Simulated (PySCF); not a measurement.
Stepwise substitution at one centre (Sn N(CH3)2-H). Gas-phase values, no solvent. One relaxed conformer stands for each flexible species; it need not be the lowest. Strings in code marks are SMILES.

The LUMO from two functionals at the same geometries (B3LYP-D3(BJ)/def2-SVP), both in PySCF: PBE-D3(BJ)/def2-TZVP and B3LYP-D3(BJ)/def2-TZVP. B3LYP has the VWN-RPA correlation part, as in Gaussian. 

```json
[
 {"species": "1 of 4 N(CH3)2 replaced by H", "B3LYP-D3(BJ)/def2-TZVP (eV)": "-0.19"},
 {"species": "2 of 4 N(CH3)2 replaced by H (`[N]([SnH2][N](C)C)(C)C` (C–N–Sn–N torsion -155°, N–Sn–N–C torsion -155°))", "B3LYP-D3(BJ)/def2-TZVP (eV)": "-0.20"},
 {"species": "3 of 4 N(CH3)2 replaced by H (`C[N](C)[SnH3]`)", "B3LYP-D3(BJ)/def2-TZVP (eV)": "-0.32"}
]
```

Question: What does PBE-D3(BJ)/def2-TZVP give for each?

Answer: 
- 1 of 4 N(CH3)2 replaced by H: -0.90
- 2 of 4 N(CH3)2 replaced by H (`[N]([SnH2][N](C)C)(C)C` (C–N–Sn–N torsion -155°, N–Sn–N–C torsion -155°)): -0.71
- 3 of 4 N(CH3)2 replaced by H (`C[N](C)[SnH3]`): -0.87
Over these rows, drawn at random from the members with no instability flagged (it was tested for open shells, ions and some series alone), PBE minus B3LYP-D3(BJ): mean -0.59 eV, from -0.71 eV to -0.52 eV.
